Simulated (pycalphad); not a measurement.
Source of the numbers: pycalphad with the COST 507 light-alloy database (1999); pressure 1 atm. The data set is of 1999 and partly superseded.

Molar enthalpy of Al-0.75Zn-25.72Sn (at.%) in equilibrium (SER reference):

| T (°C) | H (kJ/mol) | phases |
|---|---|---|
| 827 | 36.66 | LIQUID |
| 777 | 35.11 | LIQUID |
| 727 | 33.57 | LIQUID |
| 677 | 32.02 | LIQUID |
| 627 | 30.49 | LIQUID |
| 602 | 29.73 | LIQUID |
| 577 | 23.65 | LIQUID + FCC_A1 |
| 527 | 18.73 | FCC_A1 + LIQUID |
| 477 | 16.11 | FCC_A1 + LIQUID |
| 427 | 14.00 | FCC_A1 + LIQUID |
| 377 | 12.16 | FCC_A1 + LIQUID |
| 327 | 10.47 | FCC_A1 + LIQUID |
| 277 | 8.90 | FCC_A1 + LIQUID |
| 227 | 7.40 | FCC_A1 + LIQUID |
| 202 | 4.81 | FCC_A1 + BCT_A5 |
| 177 | 4.11 | FCC_A1 + BCT_A5 |
| 127 | 2.74 | FCC_A1 + BCT_A5 |
| 77 | 1.42 | FCC_A1 + BCT_A5 |

Cooling from 602 °C to 202 °C, across the freezing range, releases 24.9 kJ/mol, or 490 J/g. The slope is 30 J/(mol K) in the liquid and 28 J/(mol K) just below the solidus, where it includes any heat of precipitation. Liquidus 590 °C, solidus 222 °C. Changes were sought between steps of 25 K, so a narrower field can be missed.

FCC_A1 is fcc; BCT_A5 is bct (Sn).
